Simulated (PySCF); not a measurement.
Gas-phase reaction: 2 SiCl2F2 = SiF4 + SiCl4

Computed with PySCF (xtb for GFN2) and rigid-rotor harmonic-oscillator thermochemistry at 1 bar. † marks an energy on the PBE0/def2-TZVP geometry and frequencies; other levels use their own. MP2 freezes the core. 6-31G* has spherical d functions here. All species are closed-shell singlets. B3LYP is the form with VWN-RPA correlation. MP2 isn't extrapolated to the basis-set limit.

```tsv
level	ΔH°(298 K), kJ
B3LYP/def2-TZVP†	0
GFN2-xTB	…
HF/6-31G*	…
MP2/def2-SVP†	-7
PBE/def2-TZVP†	…
PBE0/def2-TZVP	…
r2SCAN/def2-TZVP†	-1
LDA/def2-TZVP†	-1
ωB97M-V/def2-TZVP†	-2
```

Task: Some entries are withheld; supply them.

Result: 
- GFN2-xTB, ΔH°(298 K), kJ: -18
- HF/6-31G*, ΔH°(298 K), kJ: 4
- PBE/def2-TZVP†, ΔH°(298 K), kJ: 0
- PBE0/def2-TZVP, ΔH°(298 K), kJ: -3
